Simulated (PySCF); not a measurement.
Gas-phase reaction: TeF4 + O2 = TeO2 + 2 F2

Energies from PySCF, thermal terms from the rigid-rotor harmonic-oscillator model, ideal gas at 1 bar. † marks an energy on the PBE0/def2-TZVP geometry and frequencies. MP2 freezes the core. Open shells (unrestricted): O2 (multiplicity 3); the rest are closed-shell singlets. Te: scalar-relativistic def2 core potential, no spin-orbit coupling. MP2 isn't extrapolated to the basis-set limit.

PBE0/def2-QZVP† gives ΔH°(298 K) = 949 kJ.

Q: What do MP2/def2-TZVPP†, ωB97M-V/def2-TZVP†, PBE0/def2-SVP† give?

A: MP2/def2-TZVPP†: 866 kJ; ωB97M-V/def2-TZVP†: 933 kJ; PBE0/def2-SVP†: 926 kJ. For scale, ΔH°(298 K) is 949 kJ at this level, 933 kJ at ωB97M-V/def2-TZVP†, and runs from 566 to 1110 kJ over the 18 levels computed.
